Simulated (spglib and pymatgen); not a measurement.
LiAlPdF6 structure problem

A powder of LiAlPdF$_{6}$ is trigonal.

Simulated powder pattern, Cu Kα, λ = 1.54184 Å (kinematic, ideal powder, no thermal factors, no anomalous dispersion; the 18 strongest lines at most, above 1 %, up to 2θ = 90°):

```json
[
 {"2θ (°)": "19.20", "I/Imax (%)": "7.4"},
 {"2θ (°)": "20.21", "I/Imax (%)": "46"},
 {"2θ (°)": "22.40", "I/Imax (%)": "9.0"},
 {"2θ (°)": "28.01", "I/Imax (%)": "100"},
 {"2θ (°)": "35.38", "I/Imax (%)": "12"},
 {"2θ (°)": "40.56", "I/Imax (%)": "36"},
 {"2θ (°)": "41.08", "I/Imax (%)": "14"},
 {"2θ (°)": "44.27", "I/Imax (%)": "18"},
 {"2θ (°)": "45.72", "I/Imax (%)": "23"},
 {"2θ (°)": "53.64", "I/Imax (%)": "34"},
 {"2θ (°)": "55.31", "I/Imax (%)": "8.1"},
 {"2θ (°)": "59.10", "I/Imax (%)": "22"},
 {"2θ (°)": "63.51", "I/Imax (%)": "14"},
 {"2θ (°)": "64.03", "I/Imax (%)": "7.8"},
 {"2θ (°)": "69.71", "I/Imax (%)": "6.5"},
 {"2θ (°)": "81.70", "I/Imax (%)": "8.9"},
 {"2θ (°)": "86.06", "I/Imax (%)": "7.7"},
 {"2θ (°)": "87.76", "I/Imax (%)": "7.0"}
]
```

**Question.** Assign Miller indices and find the cell.

**Answer.** Centring P, a = b = 5.075 Å, c = 9.246 Å, α = β = 90.00°, γ = 120.00°. Lines: 19.20° (0002), 20.21° (1 0 -1 0), 22.40° (1 0 -1 1), 28.01° (1 0 -1 2), 35.38° (1 1 -2 0), 40.56° (1 1 -2 2)+(2 -1 -1 2), 41.08° (2 0 -2 0), 44.27° (1 0 -1 4), 45.72° (2 0 -2 2), 53.64° (2 -1 -1 4)+(1 1 -2 4), 55.31° (2 1 -3 0), 59.10° (3 -1 -2 2)+(2 1 -3 2), 63.51° (3 0 -3 0), 64.03° (1 0 -1 6), 69.71° (2 1 -3 4)+(3 -1 -2 4), 81.70° (3 1 -4 2)+(4 -1 -3 2), 86.06° (2 1 -3 6)+(3 -1 -2 6), 87.76° (2 2 -4 4)+(4 -2 -2 4). The structure behind the pattern has space group P-31c (No. 163); the lines alone need not fix it.

Structure: Materials Project mp-9055, relaxed with DFT. Analysis: spglib and pymatgen, 0.01 Å.
